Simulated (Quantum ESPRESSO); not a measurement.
# MnCo: energy against a fixed spin moment, part 2 of 2

Wanted: E(M) for MnCo from a parallel start.

Quantum ESPRESSO 7.5; PBE; plane waves with GBRV 1.5 PBE potentials, no spin-orbit coupling.

So far, absolute magnetization (μB): step 2 (No moment imposed) 4.22; step 4 (tot magnetization 0.911, fixed moment 0.911 μB a cell) 1.11; step 5 (Kohn–Sham states 27, tot magnetization 1.822, fixed moment …) 2.11.

## (6) An input with a fault

One input was spoiled on purpose, to see how the program answers.

The input, pw.in:

```
&CONTROL
  calculation = 'scf'
  prefix = 'pwscf'
  outdir = './tmp'
  pseudo_dir = './pseudo'
  disk_io = 'nowf'
  tprnfor = .true.
  tstress = .true.
/
&SYSTEM
  ibrav = 0
  nat = 2
  ntyp = 2
  ecutwfc = 40
  ecutrho = 280
  nbnd = 26
  occupations = 'smearing'
  smearing = 'fd'
  degauss = 0.00367493
  nspin = 2
  starting_magnetization(1) = 0.2333
  starting_magnetization(2) = 0.1176
/
&ELECTRONS
  conv_thr = 4d-09
  electron_maxstep = 75
  mixing_beta = 0.3
/
ATOMIC_SPECIES
Mn     54.9380 mn_pbe_v1.5.uspp.F.UPF
Co     58.9332 co_pbe_v1.2.uspp.F.UPF
CELL_PARAMETERS bohr
   2.8536000000    0.0000000000    0.0000000000
   0.0000000000    2.8536000000    0.0000000000
   0.0000000000    0.0000000000    2.8536000000
ATOMIC_POSITIONS crystal
Mn      0.0000000000    0.0000000000    0.0000000000
Co      0.5000000000    0.5000000000    0.5000000000
K_POINTS automatic
10 10 10 0 0 0
```

Launch:

```
$ OMP_NUM_THREADS=1 mpirun -n 2 pw.x -nk 2 -in pw.in > pw.out
```

The program printed:

```text
[banner, memory and clock lines left out]
Program PWSCF v.7.5 starts

     Message from routine setup:
     using ibrav=0 with symmetry is DISCOURAGED, use correct ibrav instead

     bravais-lattice index     =            0
     lattice parameter (alat)  =       2.8536  a.u.
     unit-cell volume          =      23.2370 (a.u.)^3
     number of atoms/cell      =            2
     number of atomic types    =            2
     number of electrons       =        32.00
     number of Kohn-Sham states=           26
     kinetic-energy cutoff     =      40.0000  Ry
     charge density cutoff     =     280.0000  Ry
     scf convergence threshold =      4.0E-09
     mixing beta               =       0.3000
     number of iterations used =            8  plain     mixing
     Exchange-correlation= SLA  PW   PBE  PBE
                           (   1   4   3   4   0   0   0)

     [... lines left out ...]
     PseudoPot. # 1 for Mn read from file:
     mn_pbe_v1.5.uspp.F.UPF
     Pseudo is Ultrasoft + core correction, Zval = 15.0

     PseudoPot. # 2 for Co read from file:
     co_pbe_v1.2.uspp.F.UPF
     Pseudo is Ultrasoft + core correction, Zval = 17.0

     atomic species   valence    mass     pseudopotential
     Mn               15.00    54.93800     Mn( 1.00)
     Co               17.00    58.93320     Co( 1.00)

     Starting magnetic structure
     atomic species   magnetization
     Mn              0.233
     Co              0.118

     48 Sym. Ops., with inversion, found

   Cartesian axes

     site n.     atom                  positions (alat units)
         1        Mn     tau(   1) = (   0.0000000   0.0000000   0.0000000  )
         2        Co     tau(   2) = (   0.5000000   0.5000000   0.5000000  )

     number of k points=    56  Fermi-Dirac smearing, width (Ry)=  0.0037

     Dense  grid:     1839 G-vectors     FFT dimensions: (  15,  15,  15)

     Smooth grid:      799 G-vectors     FFT dimensions: (  12,  12,  12)

     Check: negative core charge=   -0.000141
     Generating pointlists ...
     new r_m :   0.3572 (alat units)  1.0194 (a.u.) for type    1
     new r_m :   0.3572 (alat units)  1.0194 (a.u.) for type    2

     Initial potential from superposition of free atoms

     starting charge      30.4999, renormalised to      32.0000
     Starting wfcs are   26 randomized atomic wfcs

     Self-consistent Calculation

     iteration #  1     ecut=    40.00 Ry     beta= 0.30
     Davidson diagonalization with overlap
     ethr =  1.00E-02,  avg # of iterations =  5.3

     total energy              =    -491.38778221 Ry
     estimated scf accuracy    <       1.44686082 Ry

     total magnetization       =     0.90 Bohr mag/cell
     absolute magnetization    =     0.90 Bohr mag/cell

     [... further iterations left out ...]

     iteration # 10     ecut=    40.00 Ry     beta= 0.30
     Davidson diagonalization with overlap
     ethr =  6.80E-10,  avg # of iterations =  1.3

     Magnetic moment per site  (integrated on atomic sphere of radius R)
     atom   1 (R=0.357)  charge= 11.3666  magn= -0.0000
     atom   2 (R=0.357)  charge= 13.3365  magn= -0.0000

     End of self-consistent calculation

     Number of k-points >= 100: set verbosity='high' to print the bands.

     the Fermi energy is   128.0088 ev

!    total energy              =    -491.57272043 Ry
     estimated scf accuracy    <          6.5E-10 Ry
     smearing contrib. (-TS)   =      -0.00021270 Ry
     internal energy E=F+TS    =    -491.57250773 Ry

     The total energy is F=E-TS. E is the sum of the following terms:
     one-electron contribution =     193.44292184 Ry
     hartree contribution      =      40.29518408 Ry
     xc contribution           =     -70.92377855 Ry
     ewald contribution        =    -654.38683510 Ry

     total magnetization       =    -0.00 Bohr mag/cell
     absolute magnetization    =     0.00 Bohr mag/cell

     convergence has been achieved in  10 iterations

     Forces acting on atoms (cartesian axes, Ry/au):

     atom    1 type  1   force =     0.00000000    0.00000000    0.00000000
     atom    2 type  2   force =     0.00000000    0.00000000    0.00000000

     Total force =     0.000000     Total SCF correction =     0.000000

     Computing stress (Cartesian axis) and pressure

          total   stress  (Ry/bohr**3)                   (kbar)     P=   220269.82
   1.49736383   0.00000000   0.00000000       220269.82        0.00        0.00
   0.00000000   1.49736383   0.00000000            0.00   220269.82        0.00
   0.00000000   0.00000000   1.49736383            0.00        0.00   220269.82
```

Wall time 3.6 s (2 MPI ranks of Arm Neoverse V1, shared host); peak memory 0.1 GiB.

Convergence was reached, yet the input spoils the result.

The fault in the input: cell vectors in angstrom declared as bohr.

The two runs compared:

```
                   quantity  this run  same start on sound input  difference
        largest moment (μB)         0                     2.7551       -2.76
         magnetization (μB)         0                      4.049       -4.05
absolute magnetization (μB)         0                      4.219       -4.22
```

One result that differs is the largest moment, 0 μB against 2.76 μB.

## (7) The curve

The runs not shown differ in the target, the start and the number of states alone. The point at 4.05 μB is the free run, entered with slope zero.

The energy over the lowest by total spin moment:

```
total spin moment (μB a cell)  energy over the lowest (meV a cell)
                         0.00                                  913
                         0.91                                  865
                         1.82                                  705
                         2.73                                  405
                         3.64                                100.0
                         4.05                                    0
                         4.55                                 94.2
                         5.47                                  479
```

The dE/dM by total spin moment:

```
total spin moment (μB a cell)  dE/dM (meV/μB)
                         0.00         -0.0249
                         0.91            -116
                         1.82            -230
                         2.73            -284
                         3.64            -359
                         4.05               0
                         4.55             261
                         5.47             741
```

Table of largest site moment by total spin moment:

```
total spin moment (μB a cell)  largest site moment (μB)
                         0.00                    4.4e-4
                         0.91                     0.969
                         1.82                      1.85
                         2.73                      1.55
                         3.64                      2.48
                         4.05                      2.76
                         4.55                      2.91
                         5.47                      3.28
```

## (8) Results

* moment of the free run: 4.05 μB a cell
* energy at zero total moment: 913 meV a cell over the lowest
* ΔE/ΔM² from the lowest point to 4.55 and to 3.64 μB: 368 and 609 meV/μB²

What this shows: At zero total moment the site moments vanish, so the 913 meV a cell is the energy of forming them. The points show one minimum alone. All runs start parallel; opposed orders may lie lower.

[Logs and program files are shortened in this print: banners, set-up blocks, solver, clock and traceback lines can be left out without a mark of their own.]

[Logs are printed without paths, hosts, clocks, repeated set-up lines and the standing remarks that a program may print on its own settings, such as how far it seeks lower states.]

[Hosts, paths, dates, database ids (printed as entryN), source tags and the programs' standing remarks are cut or masked in the printed files.]

[Where a cell is said to come from a database of computed structures, the database is the Materials Project.]
